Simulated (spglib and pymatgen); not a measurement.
**CaFe(SiO3)2 in C2/c**

Space group C2/c (No. 15); a = 9.975 Å, b = 9.154 Å, c = 5.334 Å, α = γ = 90.00°, β = 105.38°

```csv
atom,site,symmetry,x,y,z
Ca,4e,2,0.0000,0.7016,0.2500
Fe,4e,2,0.0000,0.0918,0.2500
Si,8f,1,0.2121,0.4077,0.2631
O,8f,1,0.1192,0.0914,0.6539
O,8f,1,0.1353,0.2547,0.1752
O,8f,1,0.3493,0.0166,0.5014
```

**Question.** Expand the sites to the full conventional cell.

**Answer.** 40 atoms, in fractional coordinates:

| atom | x | y | z |
|---|---|---|---|
| Ca | 0.0000 | 0.2984 | 0.7500 |
| Ca | 0.0000 | 0.7016 | 0.2500 |
| Ca | 0.5000 | 0.2016 | 0.2500 |
| Ca | 0.5000 | 0.7984 | 0.7500 |
| Fe | 0.0000 | 0.0918 | 0.2500 |
| Fe | 0.0000 | 0.9082 | 0.7500 |
| Fe | 0.5000 | 0.4082 | 0.7500 |
| Fe | 0.5000 | 0.5918 | 0.2500 |
| Si | 0.2121 | 0.4077 | 0.2631 |
| Si | 0.2121 | 0.5923 | 0.7631 |
| Si | 0.2879 | 0.0923 | 0.7369 |
| Si | 0.2879 | 0.9077 | 0.2369 |
| Si | 0.7121 | 0.0923 | 0.7631 |
| Si | 0.7121 | 0.9077 | 0.2631 |
| Si | 0.7879 | 0.4077 | 0.2369 |
| Si | 0.7879 | 0.5923 | 0.7369 |
| O | 0.1192 | 0.0914 | 0.6539 |
| O | 0.1192 | 0.9086 | 0.1539 |
| O | 0.3808 | 0.4086 | 0.3461 |
| O | 0.3808 | 0.5914 | 0.8461 |
| O | 0.6192 | 0.4086 | 0.1539 |
| O | 0.6192 | 0.5914 | 0.6539 |
| O | 0.8808 | 0.0914 | 0.8461 |
| O | 0.8808 | 0.9086 | 0.3461 |
| O | 0.1353 | 0.2547 | 0.1752 |
| O | 0.1353 | 0.7453 | 0.6752 |
| O | 0.3647 | 0.2453 | 0.8248 |
| O | 0.3647 | 0.7547 | 0.3248 |
| O | 0.6353 | 0.2453 | 0.6752 |
| O | 0.6353 | 0.7547 | 0.1752 |
| O | 0.8647 | 0.2547 | 0.3248 |
| O | 0.8647 | 0.7453 | 0.8248 |
| O | 0.1507 | 0.4834 | 0.4986 |
| O | 0.1507 | 0.5166 | 0.9986 |
| O | 0.3493 | 0.0166 | 0.5014 |
| O | 0.3493 | 0.9834 | 0.0014 |
| O | 0.6507 | 0.0166 | 0.9986 |
| O | 0.6507 | 0.9834 | 0.4986 |
| O | 0.8493 | 0.4834 | 0.0014 |
| O | 0.8493 | 0.5166 | 0.5014 |

The structure is the DFT-relaxed one (GGA, GGA+U or r2SCAN) of Materials Project entry mp-18890. By spglib and pymatgen, symprec 0.01 Å.
